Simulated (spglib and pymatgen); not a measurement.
# ZrTlCdF7: one structure

Consider the following.

```xyz
20
Lattice="3.4718 -5.6641 0.0000 3.4718 5.6641 0.0000 0.0000 0.0000 8.6513" Properties=species:S:1:pos:R:3 pbc="T T T"
Zr     3.4718     3.4969     6.4885
Zr     3.4718    -3.4969     2.1628
Tl     3.4718     0.0000     4.3257
Tl     3.4718     0.0000     0.0000
Cd     3.4718    -3.4890     6.4885
Cd     3.4718     3.4890     2.1628
F      3.4718    -3.3878     4.2076
F      3.4718     3.3878     4.4438
F      3.4718     3.3878     8.5332
F      3.4718    -3.3878     0.1181
F      4.8915    -1.5929     6.4885
F      2.0522     1.5929     2.1628
F      4.8915     1.5929     2.1628
F      2.0522    -1.5929     6.4885
F      4.6990    -1.7379     2.1628
F      2.2446     1.7379     6.4885
F      4.6990     1.7379     6.4885
F      2.2446    -1.7379     2.1628
F      3.4718     5.5576     6.4885
F      3.4718    -5.5576     2.1628
```

**Question.** Reduce this cell to its standard setting and name the space group.

**Answer.** Orthorhombic, point group mmm, Pearson symbol oS40; the primitive cell holds 20 atoms. Sites, in one of the equivalent choices of origin:

Space group Cmcm (No. 63); a = 6.9436 Å, b = 11.3282 Å, c = 8.6513 Å, α = β = γ = 90.00°

```json
[
 {"atom": "Zr", "site": "4c", "symmetry": "m2m", "x": "0.0000", "y": "0.1913", "z": "0.2500"},
 {"atom": "Tl", "site": "4b", "symmetry": "2/m..", "x": "0.0000", "y": "0.5000", "z": "0.0000"},
 {"atom": "Cd", "site": "4c", "symmetry": "m2m", "x": "0.0000", "y": "0.1920", "z": "0.7500"},
 {"atom": "F", "site": "8f", "symmetry": "m..", "x": "0.0000", "y": "0.2009", "z": "0.0137"},
 {"atom": "F", "site": "8g", "symmetry": "..m", "x": "0.2955", "y": "0.1406", "z": "0.2500"},
 {"atom": "F", "site": "8g", "symmetry": "..m", "x": "0.1767", "y": "0.3466", "z": "0.2500"},
 {"atom": "F", "site": "4c", "symmetry": "m2m", "x": "0.0000", "y": "0.0094", "z": "0.2500"}
]
```

The structure is the DFT-relaxed one (GGA, GGA+U or r2SCAN) of Materials Project entry mp-561423. Analysis: spglib and pymatgen, 0.01 Å.
